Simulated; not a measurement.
The band gap in a series of structures.

Cell A: Si (diamond, Fd-3m), 2 atoms in the cell, k-point mesh 10×10×10 on the run's own vectors.
```
CELL_PARAMETERS angstrom
      0.00000     2.71072     2.71072
      2.71072     0.00000     2.71072
      2.71072     2.71072     0.00000
ATOMIC_POSITIONS crystal
  Si 0.75000 0.75000 0.75000
  Si 0.50000 0.50000 0.50000
```

Cell B: Si (P4₂/mnm), 30 atoms in the cell; this is a cell whose start was taken from, or built on, an entry of a structure database, and that this text hasn't matched to a measured one, k-point mesh 7×4×4 on the run's own vectors.
```
Si
1.0
    0.00000     0.00000     5.12651
    9.12279     0.00000     0.00000
    0.00000     9.12279     0.00000
Si
30
Cartesian
  3.98442   7.78843   0.00000
  5.13837   1.33436   0.00000
  5.89575   8.54581   2.56325
  3.22703   0.57697   2.56325
  8.54581   5.89575   2.56325
  0.57697   3.22703   2.56325
  1.33436   5.13837   0.00000
  7.78843   3.98442   0.00000
  7.17547   3.81360   2.56325
  1.94732   5.30919   2.56325
  0.74780   2.61408   0.00000
  8.37499   6.50871   0.00000
  2.61408   0.74780   0.00000
  6.50871   8.37499   0.00000
  5.30919   1.94732   2.56325
  3.81360   7.17547   2.56325
  7.54874   1.57404   3.84859
  1.57404   7.54874   1.27792
  2.98735   2.98735   1.28534
  6.13544   6.13544   3.84117
  1.57404   7.54874   3.84859
  7.54874   1.57404   1.27792
  6.13544   6.13544   1.28534
  2.98735   2.98735   3.84117
  3.73092   5.39187   0.00000
  5.39187   3.73092   0.00000
  8.29231   8.29231   2.56325
  0.83047   0.83047   2.56325
  0.00000   0.00000   0.00000
  4.56139   4.56139   2.56325
```

Computed with an electronic-structure code (plane waves, PAW), the program's default PAW set, cutoff 500 eV. The structures are at rest with PBE+D3(BJ); other levels are single points on them. Neutral cells; Fermi-Dirac smearing of at most 0.05 eV in the solids, energies taken to zero width. The lattices are those relaxed with PBE+D3(BJ), so at other levels the solids can be strained. Larger cells are relaxed from a start prepared with the learned potential CHGNet, on a coarser mesh till forces fall under 0.03 eV/Å, which some starts already meet. The structures are the rest points that the relaxations reached, not proven lowest. A dispersion term ran beside these levels; it doesn't touch the electrons. Gaps are highest filled to lowest empty Kohn-Sham level on the run's k-point mesh, states of defects and surfaces included; edges off the mesh make the true gap smaller, and under 0.08 eV counts as none; a gap is called direct where the least direct separation is within 0.02 eV of it.

**Question.** What does r2SCAN give for the band gap of each cell (eV)?

**Answer.** 
| system | r2SCAN |
|---|---|
| A | 0.76 (indirect) |
| B | none |

With r2SCAN the value of A exceeds that of B by 0.76 eV.

The program is a first-principles code.
